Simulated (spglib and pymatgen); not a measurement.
Space group P6₃22 (No. 182); a = b = 5.850 Å, c = 14.453 Å, α = β = 90.00°, γ = 120.00°

```json
[
 {"atom": "Nb", "site": "4f", "symmetry": "3..", "x": "0.6667", "y": "0.3333", "z": "0.0011"},
 {"atom": "Nb", "site": "2a", "symmetry": "32.", "x": "0.0000", "y": "0.0000", "z": "0.0000"},
 {"atom": "Sn", "site": "2c", "symmetry": "3.2", "x": "0.3333", "y": "0.6667", "z": "0.2500"},
 {"atom": "S", "site": "12i", "symmetry": "1", "x": "0.3327", "y": "0.0003", "z": "0.3922"}
]
```

In the conventional cell, repeated periodically, the Sn atom at (0.3333, 0.6667, 0.2500) of the first cell is replaced by Sc; no atom relaxes.

**Question.** What space group results, and how do the sites split?

**Answer.** Trigonal, point group 32 (order 6, from 12), Pearson symbol hP20. Sites in one of the equivalent settings:

Space group P312 (No. 149); a = 5.8502 Å, b = 5.8502 Å, c = 14.4534 Å, α = 90.00°, β = 90.00°, γ = 120.00°

```
atom  site  symmetry       x       y       z
----  ----  --------  ------  ------  ------
Nb      2h       3..  0.3333  0.6667  0.2511
Nb      2i       3..  0.6667  0.3333  0.2489
Nb      2g       3..  0.0000  0.0000  0.2500
Sc      1c       3.2  0.3333  0.6667  0.0000
Sn      1f       3.2  0.6667  0.3333  0.5000
S       6l         1  0.3327  0.0003  0.1422
S       6l         1  0.0003  0.3327  0.3578
```

Coordinates from mp-557640 of the Materials Project (computed, not measured). By spglib and pymatgen, symprec 0.01 Å.
